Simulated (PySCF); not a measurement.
Gas-phase reaction: 3 C₂F₄ ⇌ 2 CF + 2 C₂F₅

Computed with PySCF and rigid-rotor harmonic-oscillator thermochemistry at 1 bar. † marks an energy on the PBE0/def2-TZVP geometry and frequencies; other levels use their own. CCSD(T) freezes the core. 6-31G* has spherical d functions here. Open shells (unrestricted): CF (multiplicity 2, electronic degeneracy 4), C₂F₅ (multiplicity 2); the rest are closed-shell singlets. Spin-orbit splitting is ignored; it lowers the true energy and changes the entropy of CF. C₂F₅: computed as isolated molecules; such fragments, hydroxides, amides, oligomers or adducts are transient or little studied in the gas. CCSD(T) isn't extrapolated to the basis-set limit. The harmonic model lacks anharmonicity and excited electronic states, which grow with temperature; levels with a mode under 35 cm⁻¹ are left out. Internal rotation in C₂F₅ is treated as a harmonic vibration of one conformer, which makes the entropy rough.

ΔH° and ΔS° at 298 K: BLYP/def2-TZVP† 719 kJ, 211 J/K; CCSD(T)/def2-SVP† 666 kJ, 211 J/K; HF/6-31G* 364 kJ, 215 J/K; PBE0/def2-QZVP† 726 kJ, 211 J/K; r2SCAN/def2-TZVP† 689 kJ, 211 J/K; LDA/def2-TZVP† 905 kJ, 211 J/K.

Task: With the heat capacities included, give log10 K (1 bar) at 500, 800, 1000, 1200, 2000 K from BLYP/def2-TZVP†, CCSD(T)/def2-SVP†, HF/6-31G*, PBE0/def2-QZVP†, r2SCAN/def2-TZVP†, LDA/def2-TZVP†.

Result: 
| T (K) | BLYP/def2-TZVP† | CCSD(T)/def2-SVP† | HF/6-31G* | PBE0/def2-QZVP† | r2SCAN/def2-TZVP† | LDA/def2-TZVP† |
|---|---|---|---|---|---|---|
| 500 | -64.0 | -58.5 | -26.7 | -64.8 | -60.9 | -83.4 |
| 800 | -35.8 | -32.4 | -12.4 | -36.3 | -33.9 | -47.9 |
| 1000 | -26.4 | -23.6 | -7.7 | -26.8 | -24.8 | -36.1 |
| 1200 | -20.1 | -17.8 | -4.5 | -20.4 | -18.8 | -28.2 |
| 2000 | -7.6 | -6.2 | 1.9 | -7.8 | -6.8 | -12.4 |
